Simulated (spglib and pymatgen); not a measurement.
Simulated powder pattern, Cu Kα1, λ = 1.54056 Å (kinematic, ideal powder, no thermal factors, no anomalous dispersion; the 14 strongest lines at most, above 1 %, up to 2θ = 90°):

```tsv
2θ (°)	I/Imax (%)
16.68	34
27.40	100
32.25	20
33.72	6.8
39.13	45
42.81	9.0
48.43	42
51.58	7.5
56.54	28
59.39	7.4
63.95	18
70.91	8.9
77.60	21
80.05	4.7
```

Question: Pick the candidate that matches the pattern.
A) Rb2NaAl3F12, P2₁/m (No. 11), a = 7.2074 Å, b = 7.1071 Å, c = 10.0287 Å, α = γ = 90.00°, β = 91.04°
B) Rb2NaNdF6, Fm-3m (No. 225), a = b = c = 9.1997 Å, α = β = γ = 90.00°
C) Rb2NaPdF6, Fm-3m (No. 225), a = b = c = 8.7416 Å, α = β = γ = 90.00°

Answer: B, Rb2NaNdF6, Fm-3m (No. 225), a = b = c = 9.1997 Å, α = β = γ = 90.00°

Other candidates: Rb2NaPdF6, DFT-relaxed, Materials Project mp-1113670; Rb2NaAl3F12, DFT-relaxed, Materials Project mp-542451.

The structure is the DFT-relaxed one (GGA, GGA+U or r2SCAN) of Materials Project entry mp-1110646. By spglib and pymatgen, symprec 0.01 Å.
